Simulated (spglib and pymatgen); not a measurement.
## K$_{2}$CO$_{3}$: one structure

Space group C2/c (No. 15); a = 5.596 Å, b = 10.029 Å, c = 6.706 Å, α = 90.00°, β = 101.02°, γ = 90.00°

| atom | site | symmetry | x | y | z |
|---|---|---|---|---|---|
| K | 4e | 2 | 0.0000 | 0.3345 | 0.2500 |
| K | 4a | -1 | 0.0000 | 0.0000 | 0.0000 |
| C | 4e | 2 | 0.0000 | 0.6676 | 0.2500 |
| O | 8f | 1 | 0.3276 | 0.1034 | 0.3131 |
| O | 4e | 2 | 0.0000 | 0.2031 | 0.7500 |

Question: Compute the powder pattern for Ag Kα radiation (λ = 0.560885 Å).

Answer: Simulated powder pattern, Ag Kα, λ = 0.560885 Å (kinematic, ideal powder, no thermal factors, no anomalous dispersion; the 30 strongest lines at most, above 1 %, up to 2θ = 30°):

```
2θ (°)  d (Å)  I/Imax (%)       hkl
------  -----  ----------  --------
9.78    3.291          28     (002)
10.88   2.958          44  (-1 1 2)
11.27   2.856         100     (130)
11.70   2.751          68     (022)
11.72   2.746          50     (200)
12.74   2.527          74     (112)
13.45   2.395          33  (-2 2 1)
13.75   2.343          25     (041)
15.00   2.149          11     (221)
15.20   2.121          44  (-2 2 2)
16.17   1.994          30     (042)
17.12   1.884         8.7     (150)
17.88   1.805          20     (222)
17.92   1.801         6.7     (310)
18.16   1.777          14  (-2 2 3)
19.18   1.683         9.3  (-1 5 2)
19.32   1.672         6.8     (060)
19.62   1.646          14     (004)
20.12   1.606          11     (330)
20.87   1.548         6.7  (-2 0 4)
21.10   1.532         8.5     (242)
21.68   1.491         8.7  (-1 3 4)
22.65   1.428          17     (260)
23.66   1.368          10     (134)
24.80   1.306         9.1     (204)
24.91   1.300         7.2  (-1 7 2)
25.73   1.260         6.5  (-3 3 4)
27.67   1.173         6.7     (064)
27.74   1.170         6.3  (-4 0 4)
28.59   1.136         8.1  (-2 6 4)
```

Structure: Materials Project mp-554072, relaxed with DFT. Worked out with spglib and pymatgen to 0.01 Å.
